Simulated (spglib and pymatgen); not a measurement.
```cif
data_BaGa2GeSe6
_chemical_formula_sum 'Ba1 Ga2 Ge1 Se6'
_space_group_name_H-M_alt 'P1'
_space_group_IT_number 1
_space_group_name_Hall 'P 1'
_cell_length_a 6.63780
_cell_length_b 6.67983
_cell_length_c 6.68090
_cell_angle_alpha 100.303
_cell_angle_beta 100.659
_cell_angle_gamma 99.854
loop_
_atom_site_label
_atom_site_type_symbol
_atom_site_symmetry_multiplicity
_atom_site_Wyckoff_symbol
_atom_site_fract_x
_atom_site_fract_y
_atom_site_fract_z
_atom_site_occupancy
Ba1 Ba 1 a 0.99780 0.99780 0.99650 1
Ga1 Ga 1 a 0.81690 0.54030 0.40080 1
Ga2 Ga 1 a 0.54690 0.39810 0.82060 1
Ge1 Ge 1 a 0.39950 0.82020 0.54360 1
Se1 Se 1 a 0.25920 0.12990 0.58070 1
Se2 Se 1 a 0.13850 0.58780 0.26300 1
Se3 Se 1 a 0.58430 0.26170 0.13470 1
Se4 Se 1 a 0.73440 0.88650 0.45430 1
Se5 Se 1 a 0.88730 0.45380 0.73960 1
Se6 Se 1 a 0.45100 0.73950 0.88180 1
```

Treat the ions as point charges Ba +2, Ga +3, Ge +4, Se -2: what are the Madelung potentials and the lattice sum per formula unit?

Ewald energy -262.91 eV per BaGa2GeSe6 (-25367 kJ/mol). Potentials: Ba (1a) -14.99 V, Ga (1a at 0.817, 0.540, 0.401) -25.11 V, Ga (1a at 0.547, 0.398, 0.821) -25.12 V, Ge (1a) -31.04 V, Se (1a at 0.259, 0.130, 0.581) 18.57 V, Se (1a at 0.139, 0.588, 0.263) 18.42 V, Se (1a at 0.584, 0.262, 0.135) 17.19 V, Se (1a at 0.734, 0.886, 0.454) 19.27 V, Se (1a at 0.887, 0.454, 0.740) 17.76 V, Se (1a at 0.451, 0.739, 0.882) 19.29 V (zero of potential: the cell average). This is the point-charge term alone, without repulsion, polarisation or covalency.

Structure: Materials Project mp-1227970, relaxed with DFT. Worked out with spglib and pymatgen to 0.01 Å.
